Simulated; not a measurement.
# Preparing CsSrF3 (Pm-3m) as a host crystal

Aim: the runs on the perfect crystal CsSrF3 (Pm-3m) that a defect calculation needs first.

Method: plane-wave PAW DFT, PBEsol; single point of the host's primitive cell on a dense mesh; PAW set soft_1, in the first sound run; inputs show where later runs differ.

### Step 1. The structure

Symmetry: Pm-3m, No. 221, cubic system. The conventional cell has a = 4.739 Å, b = 4.739 Å, c = 4.739 Å, α = 90.00°, β = 90.00°, γ = 90.00°. Nearest to Cs lie 12 F at 3.35 Å. Nearest to Sr lie 6 F at 2.37 Å. Nearest to F lie 2 Sr at 2.37 Å and 4 Cs at 3.35 Å. Farther neighbours and most contacts between anions are not listed.

### Step 2. Primitive cell on a dense mesh

A dense mesh gives the host's converged energy, against which the supercell's sampling is tested.

dense/input.yaml reads:

```yaml
crystal:
  lattice:
    - [4.7388641468, 0.0, 0.0]
    - [0.0, 4.7388641468, 0.0]
    - [0.0, 0.0, 4.7388641468]
  atoms:
    - { symbol: Cs, position: [0.0, 0.0, 0.0] }
    - { symbol: Sr, position: [0.5, 0.5, 0.5] }
    - { symbol: F, position: [0.0, 0.5, 0.5] }
    - { symbol: F, position: [0.5, 0.0, 0.5] }
    - { symbol: F, position: [0.5, 0.5, 0.0] }
basis:
  ecutwfc: 420
  xc_grid: 2
hamiltonian:
  xc: pbesol
  pseudopotentials: { kind: paw, paw: { folder: soft_1 }, xc_functional: pbe }
kpoints:
  mp_grid: { grid: [6, 6, 6] }
scf:
  occupations: { method: fermi_dirac, width: 0.01 }
  max_iter: 80
```

On the command line:

```sh
dft run input.yaml --threads 4 --pin off --max-ram 15073MiB --backend cpu --events-out ev --progress --plain --runs-dir out
```

Numbers of over 12 decimals in the logs are rounded to 6 here.

Log:

```text
Engine: dft, aarch64-unknown-linux-gnu
Pseudopotentials: kind: paw
Pseudopotential: Cs, paw, valence charge 9, recommended cutoff 420 eV (normal), soft_1/Cs.paw
Pseudopotential: Sr, paw, valence charge 10, recommended cutoff 420 eV (normal), soft_1/Sr.paw
Pseudopotential: F, paw, valence charge 7, recommended cutoff 420 eV (normal), soft_1/F.paw
Functional definition: PBEsol
  exchange = pbesol_x
  correlation = pbesol_c
Crystal: 5 atoms, lattice volume = 106.420 Å³
Basis set: ecut = 420 eV, 2103 PW (Γ), exchange–correlation on 64×64×64 points (8 copies of the dense FFT grid, shifted against one another)
Bands: 25, of which v1, the nominal top of the filled ones, is band 20 counted from 1 (19 counted from 0)
Symmetry: 48 space group operations
Space group: Pm-3m (ITA 221), of the structure as read, at distance tolerance 4.7e-5 Å
k-points: 20 of 216
Non-local potential: Cs, projectors of the file, l = 0: 3, l = 1: 2, l = 2: 2, l = 3: 2
Non-local potential: Sr, projectors of the file, l = 0: 3, l = 1: 2, l = 2: 2
Non-local potential: F, projectors of the file, l = 0: 2, l = 1: 2, l = 2: 1
PAW form: soft (Blöchl's): semilocal exchange-correlation on the pseudo side does not see the compensation charge
PAW frozen core: Cs, regenerated for the run's functional, and the local potential with it (the file was generated under x = pbe(κ = 0.804, μ = 0.219515), c = pbe(β = 0.066725))
PAW frozen core: Sr, regenerated for the run's functional, and the local potential with it (the file was generated under x = pbe(κ = 0.804, μ = 0.219515), c = pbe(β = 0.066725))
PAW frozen core: F, regenerated for the run's functional, and the local potential with it (the file was generated under x = pbe(κ = 0.804, μ = 0.219515), c = pbe(β = 0.066725))
PAW one-centre angular grid: Cs, 194 points (default); XC on 64 Gauss nodes
PAW one-centre angular grid: Sr, 110 points (default); XC on 64 Gauss nodes
PAW one-centre angular grid: F, 110 points (default); XC on 64 Gauss nodes
Initial density: superposition of atomic densities (chi_scale 0.1, normalization cell, long waves kept (reshape's long-wave potential 0.00 eV rms))
Initial wavefunctions: pseudopotential atomic-orbital guess
Functional: x = pbesol(κ = 0.804, μ = 0.123457), c = pbesol(β = 0.046)
SCF iter   1: F=—  HF=-11494.368604 eV  |F-HF|=—  |Δ(HF+E_count)|=         —  Δρ=1.65e-1  dr2=2.46e1  ethr=3.10e-3  ⟨swp⟩=10.8  Hψ=3521  notcnv=0
preconditioner: auto → Resta (q_TF=auto, 2.318 Å⁻¹)  ε∞=3.5  [insulator: Δε(μ)=3.178 eV  Ē_g=13.710 eV  σ=0.010 eV  W_gap=1.00  n_scr=26 (ndim 8)  ℏωp=21.6 eV  f_vac=0.001  D(μ)=0.00/eV (n_scr^D=0)  ε∞_Penn≈3.5]
SCF iter   2: F=—  HF=-11489.067432 eV  |F-HF|=—  |Δ(HF+E_count)|=    5.30e0  Δρ=7.43e-2  dr2=3.40e0  ethr=3.10e-3  ⟨swp⟩=4.0  Hψ=1463  notcnv=0  defer=20
SCF iter   3: F=—  HF=-11488.288154 eV  |F-HF|=—  |Δ(HF+E_count)|=   7.79e-1  Δρ=1.85e-2  dr2=4.91e-1  ethr=3.10e-3  ⟨swp⟩=2.2  Hψ=1015  notcnv=0  defer=20
SCF iter   4: F=—  HF=-11488.186355 eV  |F-HF|=—  |Δ(HF+E_count)|=   1.02e-1  Δρ=5.80e-3  dr2=3.56e-2  ethr=1.23e-3  ⟨swp⟩=2.4  Hψ=1073  notcnv=0  defer=20
SCF iter   5: F=—  HF=-11488.187366 eV  |F-HF|=—  |Δ(HF+E_count)|=   1.01e-3  Δρ=1.37e-3  dr2=1.82e-3  ethr=8.90e-5  ⟨swp⟩=2.9  Hψ=899  notcnv=0  defer=20
SCF iter   6: F=—  HF=-11488.187670 eV  |F-HF|=—  |Δ(HF+E_count)|=   3.04e-4  Δρ=3.42e-4  dr2=1.68e-4  ethr=4.55e-6  ⟨swp⟩=3.0  Hψ=810  notcnv=0
automatic band count: iteration 6 solves 24 bands in place of 25: the levels show a gap, and the empty bands left out lie too high to hold charge; the band table lists the bands solved (type scf.n_extra_bands for more)
SCF iter   7: F=—  HF=-11488.187696 eV  |F-HF|=—  |Δ(HF+E_count)|=   2.66e-5  Δρ=8.89e-5  dr2=1.07e-5  ethr=4.19e-7  ⟨swp⟩=2.0  Hψ=769  notcnv=0
SCF iter   8: F=—  HF=-11488.188391 eV  |F-HF|=—  |Δ(HF+E_count)|=   6.95e-4  Δρ=1.34e-5  dr2=8.62e-8  ethr=2.66e-10  ⟨swp⟩=2.9  Hψ=1931  notcnv=0
SCF iter   9: F=-11488.188392 eV  HF=-11488.188392 eV  |F-HF|=1.31e-9  |Δ(HF+E_count)|=   1.15e-7  Δρ=2.35e-6  dr2=3.93e-9  ethr=2.16e-10  ⟨swp⟩=1.0  Hψ=1460  notcnv=0
SCF 1 converged in 9 iterations: F = -11488.188392 eV  dr2 = 3.93e-9
  greatest PAW one-centre occupation: 0.987 electrons in one spin orbital (limit 2), on the Sr atom at site 1 (counted from 0), in its partial waves of l = 0
SCF converged after 9 iterations
Free energy (F): -11488.188392 eV
Harris-Foulkes:  -11488.188392 eV  (|F-HF|=1.31e-9)
Internal energy: -11488.188392 eV  (E = F + TS)
E sigma→0 (E₀):  -11488.188392 eV
Fermi energy:    5.370641 eV
--- Per-component energies (eV) ---
  E_band       = -228.292532
  E_kinetic    = 972.379202
  E_local      = -2936.006115  (includes V_loc(G=0)·N_el)
  E_nonlocal   = 520.994671
  E_hartree    = 1036.676305
  E_xc         = -582.443883
  E_vxc        = -590.415895  (∫ρ·V_xc dr)
  E_paw        = -8211.003371  (= ΣΔE_a)
  E_vpaw       = -268.602230  (= ΣTr[D̂ρ^β])
  E_aug_tail   = 0.002064  (compensation charges beyond the density's cutoff)
  E_ewald      = -2289.193105
  E_core_change = 0.405840  (= ΣΔE_core)
  E_smearing   = -0.000000  (= −TS)
  E_closure    = -0.000000  (closes the sum)
  Σ components = -11488.188392   (vs F -11488.188392, Δ=0.00e0)
```

Elapsed: 2 s, on 4 threads of Arm Neoverse V1, shared host; peak memory 0.4 GiB.

The column dr2 measures how far the density is from self-consistency, as an energy; F and HF (Harris–Foulkes) agree once it is small.

### Step 3. Self-consistent run

This step: plane-wave PAW DFT, PBEsol; single point of the defect-free supercell, a test of its k-points; PAW set soft_1.

System of this step: CsSrF3 (Pm-3m). Symmetry: Pm-3m, No. 221, cubic system. The conventional cell has a = 4.739 Å, b = 4.739 Å, c = 4.739 Å, α = 90.00°, β = 90.00°, γ = 90.00°. Nearest to Cs lie 12 F at 3.35 Å. Nearest to Sr lie 6 F at 2.37 Å. F has 2 Sr at 2.37 Å and 4 Cs at 3.35 Å nearest. Nearest to F lie 2 Sr at 2.37 Å and 4 Cs at 3.35 Å. Farther neighbours and most contacts between anions are not listed.

pristine.sampling/input.yaml reads:

```yaml
crystal:
  lattice:
    - [9.4777282936, 4.7388641468, 0.0]
    - [-4.7388641468, 4.7388641468, 0.0]
    - [0.0, 0.0, 9.4777282936]
  atoms:
    - { symbol: Cs, position: [0.0, 0.0, 0.0] }
    - { symbol: Cs, position: [0.3333333333, 0.6666666667, 0.0] }
    - { symbol: Cs, position: [0.6666666667, 0.3333333333, 0.0] }
    - { symbol: Sr, position: [0.0, 0.5, 0.25] }
    - { symbol: Sr, position: [0.3333333333, 0.1666666667, 0.25] }
    - { symbol: Sr, position: [0.6666666667, 0.8333333333, 0.25] }
    - { symbol: F, position: [0.1666666667, 0.3333333333, 0.25] }
    - { symbol: F, position: [0.5, 0.0, 0.25] }
    - { symbol: F, position: [0.8333333333, 0.6666666667, 0.25] }
    - { symbol: F, position: [0.1666666667, 0.8333333333, 0.25] }
    - { symbol: F, position: [0.5, 0.5, 0.25] }
    - { symbol: F, position: [0.8333333333, 0.1666666667, 0.25] }
    - { symbol: F, position: [0.0, 0.5, 0.0] }
    - { symbol: F, position: [0.3333333333, 0.1666666667, 0.0] }
    - { symbol: F, position: [0.6666666667, 0.8333333333, 0.0] }
    - { symbol: Cs, position: [0.0, 0.0, 0.5] }
    - { symbol: Cs, position: [0.3333333333, 0.6666666667, 0.5] }
    - { symbol: Cs, position: [0.6666666667, 0.3333333333, 0.5] }
    - { symbol: Sr, position: [0.0, 0.5, 0.75] }
    - { symbol: Sr, position: [0.3333333333, 0.1666666667, 0.75] }
    - { symbol: Sr, position: [0.6666666667, 0.8333333333, 0.75] }
    - { symbol: F, position: [0.1666666667, 0.3333333333, 0.75] }
    - { symbol: F, position: [0.5, 0.0, 0.75] }
    - { symbol: F, position: [0.8333333333, 0.6666666667, 0.75] }
    - { symbol: F, position: [0.1666666667, 0.8333333333, 0.75] }
    - { symbol: F, position: [0.5, 0.5, 0.75] }
    - { symbol: F, position: [0.8333333333, 0.1666666667, 0.75] }
    - { symbol: F, position: [0.0, 0.5, 0.5] }
    - { symbol: F, position: [0.3333333333, 0.1666666667, 0.5] }
    - { symbol: F, position: [0.6666666667, 0.8333333333, 0.5] }
basis:
  ecutwfc: 420
  xc_grid: 2
hamiltonian:
  xc: pbesol
  pseudopotentials: { kind: paw, paw: { folder: soft_1 }, xc_functional: pbe }
kpoints:
  mp_grid: { grid: [1, 1, 1], shift: [0.25, 0.25, 0.25] }
scf:
  occupations: { method: fermi_dirac, width: 0.01 }
  max_iter: 80
```

Log:

```text
[...]
Crystal: 30 atoms, lattice volume = 638.519 Å³
Basis set: ecut = 420 eV, 12493 PW (Γ), exchange–correlation on 144×90×128 points (8 copies of the dense FFT grid, shifted against one another)
Bands: 150, of which v1, the nominal top of the filled ones, is band 120 counted from 1 (119 counted from 0)
Symmetry: 12 space group operations
k-points: 1
[...]
SCF iter   1: F=—  HF=-68966.243569 eV  |F-HF|=—  |Δ(HF+E_count)|=         —  Δρ=1.66e-1  dr2=1.49e2  ethr=3.10e-3  ⟨swp⟩=13.0  Hψ=1023  notcnv=0
[...]
SCF iter  10: F=-68929.139056 eV  HF=-68929.139056 eV  |F-HF|=1.15e-8  |Δ(HF+E_count)|=   1.12e-7  Δρ=2.62e-6  dr2=5.98e-8  ethr=2.66e-10  ⟨swp⟩=3.0  Hψ=266  notcnv=0
SCF 1 converged in 10 iterations: F = -68929.139056 eV  dr2 = 5.98e-8
[...]
SCF converged after 10 iterations
Free energy (F): -68929.139056 eV
[...]
Internal energy: -68929.139056 eV  (E = F + TS)
E sigma→0 (E₀):  -68929.139056 eV
Fermi energy:    5.818939 eV
[...]
```

It took 3.6 s on 4 threads; peak memory 0.83 GiB.

This step gave:

* energy over dense mesh: -2.90e-4 eV/atom

### Step 4. Defect free supercell relaxed from its symmetric sites

This cell, the one that will hold the defects, is built from the relaxed host. Symmetry fixes every atom, so this run gives the energy of the symmetric cell at the supercell's k-points, the reference for the test of stability.

This step: plane-wave PAW DFT, PBEsol; relaxation of the defect-free supercell from its symmetric sites; PAW set soft_1.

pristine.symmetric/input.yaml, as its differences from pristine.sampling/input.yaml of step 3:

```diff
@@ -47 +47,12 @@
   max_iter: 80
+output:
+  forces: true
+relax:
+  f_tol: 0.01
+  max_steps: 60
+  escape_saddle: false
+checkpoint:
+  write: "../pristine.symmetric.run"
+  compress: false
+  write_wavefunctions: false
+  write_every: 100000
```

Log:

```text
[... repeated set-up lines and file paths are left out, and long positions are rounded to six places ...]
[...]
Crystal: 30 atoms, lattice volume = 638.519 Å³
Basis set: ecut = 420 eV, 12493 PW (Γ), exchange–correlation on 144×90×128 points (8 copies of the dense FFT grid, shifted against one another)
Bands: 150, of which v1, the nominal top of the filled ones, is band 120 counted from 1 (119 counted from 0)
Symmetry: 12 space group operations
k-points: 1
[...]
SCF iter   1: F=—  HF=-68966.232859 eV  |F-HF|=—  |Δ(HF+E_count)|=         —  Δρ=1.66e-1  dr2=1.49e2  ethr=3.10e-3  ⟨swp⟩=13.0  Hψ=1007  notcnv=0
[...]
SCF iter  10: F=-68929.139056 eV  HF=-68929.139056 eV  |F-HF|=1.20e-8  |Δ(HF+E_count)|=   1.16e-7  Δρ=2.59e-6  dr2=5.81e-8  ethr=4.17e-11  ⟨swp⟩=3.0  Hψ=632  notcnv=0
SCF 1 converged in 10 iterations: F = -68929.139056 eV  dr2 = 5.81e-8
[...]
relax step   1: F+E_penalty+E_count = -68929.13905625 eV  Δ(F+E_penalty+E_count) = +0.000e0 eV  max|allowed force component| = 1.039e-24 eV/Å  Δτ_max = 0.0000 Å  (10 SCF iters, accepted)
SCF converged after 10 iterations
Free energy (F): -68929.139056 eV
[...]
Internal energy: -68929.139056 eV  (E = F + TS)
E sigma→0 (E₀):  -68929.139056 eV
Fermi energy:    5.818939 eV
[...]
--- Relaxed structure (1 steps of the walk, 1 accepted, 0 SCFs on fresh bases) ---
  F+E_penalty+E_count = -68929.13905625 eV   max|allowed force component| = 1.039e-24 eV/Å
  atoms:
    - { symbol: Cs, position: [0.0, 0.0, 0.0] }
    - { symbol: Cs, position: [0.333333, 0.666667, 0.0] }
    - { symbol: Cs, position: [0.666667, 0.333333, 0.0] }
    - { symbol: Sr, position: [0.0, 0.5, 0.250000] }
    - { symbol: Sr, position: [0.333333, 0.166667, 0.250000] }
    - { symbol: Sr, position: [0.666667, 0.833333, 0.250000] }
    - { symbol: F, position: [0.166667, 0.333333, 0.250000] }
    - { symbol: F, position: [0.5, 0.0, 0.250000] }
    - { symbol: F, position: [0.833333, 0.666667, 0.250000] }
    - { symbol: F, position: [0.166667, 0.833333, 0.250000] }
    - { symbol: F, position: [0.5, 0.5, 0.250000] }
    - { symbol: F, position: [0.833333, 0.166667, 0.250000] }
    - { symbol: F, position: [0.0, 0.5, 0.0] }
    - { symbol: F, position: [0.333333, 0.166667, 0.0] }
    - { symbol: F, position: [0.666667, 0.833333, 0.0] }
    - { symbol: Cs, position: [0.0, 0.0, 0.500000] }
    - { symbol: Cs, position: [0.333333, 0.666667, 0.500000] }
    - { symbol: Cs, position: [0.666667, 0.333333, 0.500000] }
    - { symbol: Sr, position: [0.0, 0.5, 0.750000] }
    - { symbol: Sr, position: [0.333333, 0.166667, 0.750000] }
    - { symbol: Sr, position: [0.666667, 0.833333, 0.750000] }
    - { symbol: F, position: [0.166667, 0.333333, 0.750000] }
    - { symbol: F, position: [0.5, 0.0, 0.750000] }
    - { symbol: F, position: [0.833333, 0.666667, 0.750000] }
    - { symbol: F, position: [0.166667, 0.833333, 0.750000] }
    - { symbol: F, position: [0.5, 0.5, 0.750000] }
    - { symbol: F, position: [0.833333, 0.166667, 0.750000] }
    - { symbol: F, position: [0.0, 0.5, 0.500000] }
    - { symbol: F, position: [0.333333, 0.166667, 0.500000] }
    - { symbol: F, position: [0.666667, 0.833333, 0.500000] }
```

It took 3.9 s on 4 threads; peak memory 0.85 GiB; 12 s of CPU time.

The forces vanish from the start, and no atom moves.

[end of part 1 of 2]

[Logs are printed without paths, hosts, clocks, repeated set-up lines and the standing remarks that a program may print on its own settings, such as how far it seeks lower states.]

[Hosts, paths, dates, database ids (printed as entryN), source tags and the programs' standing remarks are cut or masked in the printed files.]

[Runs of the host that timed out are not shown.]

[For some hosts the program warned that the k-mesh of the response run may be too coarse for force constants and the static dielectric constant; such warnings are not always shown.]
